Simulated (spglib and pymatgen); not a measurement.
Space group P4₂/mnm (No. 136); a = 4.646 Å, b = 4.646 Å, c = 9.066 Å, α = 90.00°, β = 90.00°, γ = 90.00°

| atom | site | symmetry | x | y | z |
|---|---|---|---|---|---|
| Li | 4e | 2.mm | 0.0000 | 0.0000 | 0.3340 |
| Mo | 2a | m.mm | 0.0000 | 0.0000 | 0.0000 |
| F | 4f | m.2m | 0.2959 | 0.2959 | 0.0000 |
| F | 8j | ..m | 0.2988 | 0.2988 | 0.3382 |

Question: Do the factor-group analysis of the Γ-point phonons.

Answer: Point group 4/mmm, 18 atoms in the primitive cell, 54 modes. Γ = 4A1g + 2A2g + 2B1g + 4B2g + 6Eg + A1u + 5A2u + 5B1u + B2u + 9Eu. Acoustic: A2u + Eu. IR active: 4A2u + 8Eu. Raman active: 4A1g + 2B1g + 4B2g + 6Eg. Silent: 2A2g + A1u + 5B1u + B2u. (Labels as in phonopy's character tables, standard setting.)

Structure: Materials Project mp-22439, relaxed with DFT. (spglib and pymatgen; tolerance 0.01 Å.)
